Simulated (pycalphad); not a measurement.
**Freezing of Al-Zn-Sn alloys with rising Zn**

Source of the numbers: pycalphad with the COST 507 light-alloy database (1999); pressure 1 atm. These are 1990s assessments: newer ones move some temperatures and phases. Phase fractions are per mole of atoms.

Scheil-Gulliver runs (no diffusion in the solid, steps of 2 K) beside full equilibrium.

```
alloy                  liquidus (°C)  Scheil, half solid (°C)  Scheil, 80 % solid (°C)  Scheil, invariant end (°C)  liquid left at that end  equilibrium solidus (°C)
---------------------  -------------  -----------------------  -----------------------  --------------------------  -----------------------  ------------------------
Al-2.4Zn-8.6Sn (at.%)            612                      590                      552                         197                     0.09                       212
Al-4.8Zn-8.6Sn (at.%)            605                      579                      523                         197                     0.10                       199
Al-7.2Zn-8.6Sn (at.%)              …                        …                        …                         197                     0.10                       197
Al-9.6Zn-8.6Sn (at.%)            591                      559                      450                         197                     0.10                       197
```

Task: Fill in the missing entries.

Result: 
- Al-7.2Zn-8.6Sn (at.%), liquidus (°C): 598
- Al-7.2Zn-8.6Sn (at.%), Scheil, half solid (°C): 569
- Al-7.2Zn-8.6Sn (at.%), Scheil, 80 % solid (°C): 490
